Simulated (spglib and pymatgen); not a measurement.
A powder of Ce2MgNi2 is tetragonal.

Simulated powder pattern, Cu Kα, λ = 1.54184 Å (kinematic, ideal powder, no thermal factors, no anomalous dispersion; the 18 strongest lines at most, above 1 %, up to 2θ = 90°):

```json
[
 {"2θ (°)": "16.55", "I/Imax (%)": "22"},
 {"2θ (°)": "23.49", "I/Imax (%)": "13"},
 {"2θ (°)": "25.15", "I/Imax (%)": "5.0"},
 {"2θ (°)": "26.31", "I/Imax (%)": "16"},
 {"2θ (°)": "34.68", "I/Imax (%)": "17"},
 {"2θ (°)": "36.72", "I/Imax (%)": "100"},
 {"2θ (°)": "37.55", "I/Imax (%)": "27"},
 {"2θ (°)": "48.04", "I/Imax (%)": "6.9"},
 {"2θ (°)": "49.62", "I/Imax (%)": "9.7"},
 {"2θ (°)": "51.16", "I/Imax (%)": "11"},
 {"2θ (°)": "51.63", "I/Imax (%)": "9.5"},
 {"2θ (°)": "56.42", "I/Imax (%)": "15"},
 {"2θ (°)": "57.84", "I/Imax (%)": "7.7"},
 {"2θ (°)": "65.57", "I/Imax (%)": "10"},
 {"2θ (°)": "72.27", "I/Imax (%)": "13"},
 {"2θ (°)": "74.42", "I/Imax (%)": "5.9"},
 {"2θ (°)": "75.65", "I/Imax (%)": "6.8"},
 {"2θ (°)": "87.53", "I/Imax (%)": "8.1"}
]
```

Task: What lattice and cell parameters give these lines?

Result: Centring P, a = 7.575 Å, b = 7.575 Å, c = 3.541 Å, α = 90.00°, β = 90.00°, γ = 90.00°. Lines: 16.55° (110), 23.49° (200), 25.15° (001), 26.31° (210), 34.68° (201), 36.72° (211), 37.55° (310), 48.04° (400), 49.62° (410), 51.16° (330), 51.63° (002), 56.42° (411), 57.84° (331), 65.57° (312), 72.27° (521), 74.42° (412), 75.65° (332), 87.53° (213). The structure behind the pattern has space group P4/mbm (No. 127); the lines alone need not fix it.

The structure is the DFT-relaxed one (GGA, GGA+U or r2SCAN) of Materials Project entry mp-19910. Worked out with spglib and pymatgen to 0.01 Å.
